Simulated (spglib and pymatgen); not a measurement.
**CaMgNiH$_{4}$: one structure**

The cell below is in an arbitrary setting: basis, origin, orientation and order of atoms are not standard.

```
CELL_PARAMETERS angstrom
     -9.28250    -2.73920     6.47034
     -0.06795    -8.71784    -3.78816
     -1.47215    -6.15482     2.26468
ATOMIC_POSITIONS crystal
  Ca 0.50273 0.07150 0.64444
  Ca 0.65579 0.87762 0.18526
  Ca 0.15579 0.22456 0.68526
  Ca 0.00273 0.72456 0.83832
  H  0.41896 0.72456 0.83832
  H  0.76529 0.39851 0.67821
  H  0.06718 0.41235 0.34864
  H  0.87939 0.71072 0.56411
  H  0.73956 0.22456 0.51772
  H  0.26529 0.92267 0.75431
  H  0.56718 0.51261 0.87632
  H  0.91896 0.90396 0.97952
  H  0.77913 0.11046 0.24047
  H  0.27913 0.23840 0.13669
  H  0.09134 0.53677 0.70006
  H  0.59134 0.43651 0.42826
  H  0.23956 0.04516 0.01772
  H  0.89323 0.02645 0.52259
  H  0.37939 0.83866 0.41201
  H  0.39323 0.55061 0.39817
  Mg 0.99128 0.54861 0.51427
  Mg 0.49128 0.22456 0.01427
  Mg 0.66723 0.72456 0.83832
  Mg 0.16723 0.40051 0.98643
  Ni 0.28207 0.72456 0.83832
  Ni 0.37645 0.31894 0.74394
  Ni 0.87645 0.22456 0.24394
  Ni 0.78207 0.63018 0.52708
```

Q: Find the space group, the conventional cell and the occupied Wyckoff positions.

A: Cubic, point group 23, Pearson symbol cP28; the primitive cell holds 28 atoms. Sites, in one of the equivalent choices of origin:

Space group P2₁3 (No. 198); a = 6.7214 Å, b = 6.7214 Å, c = 6.7214 Å, α = 90.00°, β = 90.00°, γ = 90.00°

```
atom  site  symmetry       x       y       z
----  ----  --------  ------  ------  ------
Ca      4a       .3.  0.3265  0.3265  0.3265
Mg      4a       .3.  0.6620  0.6620  0.6620
Ni      4a       .3.  0.0472  0.0472  0.0472
H      12b         1  0.0501  0.5640  0.2379
H       4a       .3.  0.9103  0.9103  0.9103
```

Coordinates from mp-24052 of the Materials Project (computed, not measured). Analysis: spglib and pymatgen, 0.01 Å.
